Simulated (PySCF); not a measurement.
Ga(Vi)(OMe)(OEt), SMILES C=[CH][Ga]([O]C)[O]CC (GFN2-xTB optimised geometry):

```
19

Ga    -0.185     0.451     0.000
C     -1.371     2.108     0.000
C     -2.686     2.020     0.064
H     -0.872     3.068    -0.044
H     -3.323     2.894     0.075
H     -3.192     1.065     0.110
O      1.560     0.451     0.000
C      2.716     1.255     0.053
H      2.482     2.319     0.157
H      3.323     0.947     0.909
H      3.295     1.111    -0.863
O     -0.683    -1.228     0.075
C     -1.804    -2.024    -0.225
C     -2.306    -1.807    -1.647
H     -1.486    -3.068    -0.103
H     -2.615    -1.830     0.489
H     -1.509    -2.030    -2.353
H     -3.159    -2.450    -1.851
H     -2.600    -0.764    -1.776
```

Calculation: B3LYP/def2-SVP in PySCF 2.14.0.

Task: What are the frontier orbital energies and the dipole moment?

Result: HOMO-2 -7.40 eV, HOMO-1 -7.05 eV, HOMO -6.98 eV, LUMO -0.95 eV, LUMO+1 -0.02 eV; dipole moment 2.13 D.

Meta-Löwdin charges at B3LYP/def2-SVP: Ga1 0.78, C2 -0.28, C3 -0.18, H4 0.11, H5 0.10, H6 0.10, O7 -0.54, C8 -0.05, H9 0.08, H10 0.10, H11 0.09, O12 -0.54, C13 0.07, C14 -0.29, H15 0.09, H16 0.07, H17 0.10, H18 0.10, H19 0.09.
